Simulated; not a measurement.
# Band edges and screening of 2H-VX₂ layers

How do lattice constant, gap, band edges against the vacuum and out-of-plane screening change with the anion?

**Method.** Plane waves with PAW datasets (the program's set soft_2), PBE with D3(BJ) or D4 dispersion as listed, spin-polarised where a moment is listed. Cell and atoms are relaxed, then single points with 18 Å of vacuum and a dipole correction give the bands along the symmetry path and the vacuum levels; the slope of the dipole p over the fields up to 0.1 V/Å along the normal (atoms held, so electronic screening alone; stronger fields, where run, are left out of the fit) is quoted as p/(ε₀AE), the thickness of a perfect conductor with the same dipole.

What came out:

| layer | upper / lower face | dispersion | moment (μB a cell) | a (Å) | gap (eV) | ionisation energy (eV) | affinity (eV) | work function (eV) | vacuum step (eV) | outer atoms apart (Å) | equivalent conductor (Å) |
| --- | --- | --- | --- | --- | --- | --- | --- | --- | --- | --- | --- |
| 2H-VOS | O / S | D3 | 0.7 | 2.93 | none | - | - | 6.33 | +0.88 | 2.60 | 4.20 |
| 2H-VOSe | O / Se | D3 | 0.7 | 3.01 | none | - | - | 5.81 | +1.14 | 2.69 | 4.44 |
| 2H-VS2 | S / S | D3 | 1.0 | 3.14 | none | - | - | 5.93 | 0.00 | 2.98 | 5.07 |
| 2H-VSSe | S / Se | D3 | 1.0 | 3.22 | none | - | - | 5.77 | +0.43 | 3.09 | 5.30 |
| 2H-VSe2 | Se / Se | D3 | 1.0 | 3.29 | 0.13 | 5.45 | 5.32 | - | 0.00 | 3.20 | 5.53 |
| 2H-VSeTe | Se / Te | D3 | 1.0 | 3.42 | 0.11 | 5.35 | 5.24 | - | +0.51 | 3.35 | 5.87 |

**Reading.** The rows are sorted by lattice constant, from 2.93 Å (2H-VOS) to 3.42 Å (2H-VSeTe). 2 of the 6 layers have a gap over 0.05 eV, from 0.11 eV (2H-VSeTe) to 0.13 eV (2H-VSe2). The equivalent conductor thickness less the distance between the outer atoms runs from +1.6 to +2.5 Å. Ionisation energies on the upper face run from 5.35 eV (2H-VSeTe) to 5.45 eV (2H-VSe2). The work functions of the gapless layers run from 5.77 eV (2H-VSSe) to 6.33 eV (2H-VOS). Layers without a mirror or inversion between their faces carry a dipole and a step between the vacuum levels, largest in 2H-VOSe, 1.14 eV. 2H-VOS, 2H-VOSe, 2H-VS2, 2H-VSSe, 2H-VSe2 and 2H-VSeTe keep a moment.

**Limits.** PBE gaps usually lie under quasiparticle gaps, and spin-orbit coupling and excitons are left out. The layers are built from prototypes, and no phonons were run to test their stability; OH-capped layers and open-shell layers run without spin are not listed. In the rows with elements from Sb on, spin-orbit coupling can change gaps by tenths of an eV. Edges and work functions are for the upper face; the vacuum step is the upper vacuum level less the lower. Spin-polarised layers come from one ferromagnetic start in the smallest cell, without a Hubbard term, so a missing gap can be the functional's fault. The table is a selection: not every member that was run is listed.

Wall times in the study that this comes from, which may hold more runs than are used here (PBE-D3(BJ), spin-polarised, 3 atoms, cutoff 420 eV), on shared hosts:

| run | formula | k-mesh | hardware | runs | wall time |
| --- | --- | --- | --- | --- | --- |
| cell relaxation | VSO; VTeSe | 12×12×1 | 2 threads of Intel Xeon Platinum 8488C (Sapphire Rapids) | 2 | 60 s to 1.8 min each |
| SCF, bands and DOS | VSO; VTeSe | 18×18×1 | 2 threads of Intel Xeon Platinum 8488C (Sapphire Rapids) | 2 | 15 to 29 s each |
| SCF and bands | VSO; VTeSe | 18×18×1 | 2 threads of Intel Xeon Platinum 8488C (Sapphire Rapids) | 4 | 15 to 30 s each |
| cell relaxation | VSeO; VS2; VSe2 | 12×12×1 | 2 threads of Arm Neoverse V2 | 3 | 59 s to 2.1 min each |
| SCF, bands and DOS | VSeO; VS2; VSe2 | 18×18×1 | 2 threads of Arm Neoverse V2 | 3 | 20 to 41 s each |
| SCF and bands | VSeO; VS2; VSe2 | 18×18×1 | 2 threads of Arm Neoverse V2 | 6 | 20 to 41 s each |
| cell relaxation | VSeS | 12×12×1 | 2 threads of Intel Xeon Platinum 8375C at 2.90GHz (Ice Lake) | 1 | 75 s |
| SCF, bands and DOS | VSeS | 18×18×1 | 2 threads of Intel Xeon Platinum 8375C at 2.90GHz (Ice Lake) | 1 | 21 s |
| SCF and bands | VSeS | 18×18×1 | 2 threads of Intel Xeon Platinum 8375C at 2.90GHz (Ice Lake) | 2 | 20 to 21 s each |
